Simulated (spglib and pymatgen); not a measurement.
Space group P2₁/c (No. 14); a = 5.4520 Å, b = 6.2510 Å, c = 10.9400 Å, α = 90.00°, β = 113.62°, γ = 90.00°

```csv
atom,site,symmetry,x,y,z
Li,4e,1,0.9185,0.3659,0.0701
Y,4e,1,0.4458,0.1160,0.1526
Si,4e,1,0.0964,0.3478,0.3594
O,4e,1,0.2300,0.8585,0.2243
O,4e,1,0.1853,0.1633,0.4758
O,4e,1,0.2424,0.3372,0.2528
O,4e,1,0.7741,0.0707,0.0553
```

Question: Compute the powder pattern for Ag Kα radiation (λ = 0.560885 Å).

Answer: Simulated powder pattern, Ag Kα, λ = 0.560885 Å (kinematic, ideal powder, no thermal factors, no anomalous dispersion; the 30 strongest lines at most, above 1 %, up to 2θ = 30°):

```json
[
 {"2θ (°)": "6.06", "d (Å)": "5.304", "I/Imax (%)": "100", "hkl": "(011)"},
 {"2θ (°)": "6.42", "d (Å)": "5.012", "I/Imax (%)": "20", "hkl": "(002)"},
 {"2θ (°)": "6.44", "d (Å)": "4.995", "I/Imax (%)": "25", "hkl": "(100)"},
 {"2θ (°)": "8.23", "d (Å)": "3.910", "I/Imax (%)": "15", "hkl": "(012)"},
 {"2θ (°)": "8.24", "d (Å)": "3.902", "I/Imax (%)": "26", "hkl": "(110)"},
 {"2θ (°)": "8.72", "d (Å)": "3.689", "I/Imax (%)": "63", "hkl": "(-1 1 2)"},
 {"2θ (°)": "9.74", "d (Å)": "3.304", "I/Imax (%)": "18", "hkl": "(111)"},
 {"2θ (°)": "10.54", "d (Å)": "3.054", "I/Imax (%)": "13", "hkl": "(-1 1 3)"},
 {"2θ (°)": "10.92", "d (Å)": "2.947", "I/Imax (%)": "61", "hkl": "(013)"},
 {"2θ (°)": "11.88", "d (Å)": "2.711", "I/Imax (%)": "36", "hkl": "(-2 0 2)"},
 {"2θ (°)": "11.89", "d (Å)": "2.708", "I/Imax (%)": "54", "hkl": "(-1 2 1)"},
 {"2θ (°)": "11.94", "d (Å)": "2.697", "I/Imax (%)": "38", "hkl": "(112)"},
 {"2θ (°)": "12.92", "d (Å)": "2.493", "I/Imax (%)": "19", "hkl": "(-1 1 4)"},
 {"2θ (°)": "13.22", "d (Å)": "2.437", "I/Imax (%)": "38", "hkl": "(121)"},
 {"2θ (°)": "13.65", "d (Å)": "2.361", "I/Imax (%)": "23", "hkl": "(-2 1 3)"},
 {"2θ (°)": "14.10", "d (Å)": "2.285", "I/Imax (%)": "12", "hkl": "(-2 0 4)"},
 {"2θ (°)": "14.12", "d (Å)": "2.282", "I/Imax (%)": "11", "hkl": "(023)"},
 {"2θ (°)": "15.39", "d (Å)": "2.095", "I/Imax (%)": "15", "hkl": "(211)"},
 {"2θ (°)": "15.81", "d (Å)": "2.039", "I/Imax (%)": "30", "hkl": "(-2 2 1)"},
 {"2θ (°)": "16.55", "d (Å)": "1.949", "I/Imax (%)": "13", "hkl": "(104)"},
 {"2θ (°)": "16.76", "d (Å)": "1.924", "I/Imax (%)": "13", "hkl": "(032)"},
 {"2θ (°)": "17.07", "d (Å)": "1.890", "I/Imax (%)": "17", "hkl": "(123)"},
 {"2θ (°)": "18.00", "d (Å)": "1.792", "I/Imax (%)": "33", "hkl": "(-1 2 5)"},
 {"2θ (°)": "18.25", "d (Å)": "1.768", "I/Imax (%)": "19", "hkl": "(033)"},
 {"2θ (°)": "18.44", "d (Å)": "1.750", "I/Imax (%)": "16", "hkl": "(-2 0 6)"},
 {"2θ (°)": "18.89", "d (Å)": "1.709", "I/Imax (%)": "13", "hkl": "(132)"},
 {"2θ (°)": "19.20", "d (Å)": "1.682", "I/Imax (%)": "13", "hkl": "(-3 1 4)"},
 {"2θ (°)": "19.53", "d (Å)": "1.654", "I/Imax (%)": "12", "hkl": "(-1 3 4)+(124)"},
 {"2θ (°)": "20.68", "d (Å)": "1.563", "I/Imax (%)": "15", "hkl": "(040)"},
 {"2θ (°)": "21.07", "d (Å)": "1.534", "I/Imax (%)": "16", "hkl": "(-3 2 1)"}
]
```

The structure is the DFT-relaxed one (GGA, GGA+U or r2SCAN) of Materials Project entry mp-558941. Worked out with spglib and pymatgen to 0.01 Å.
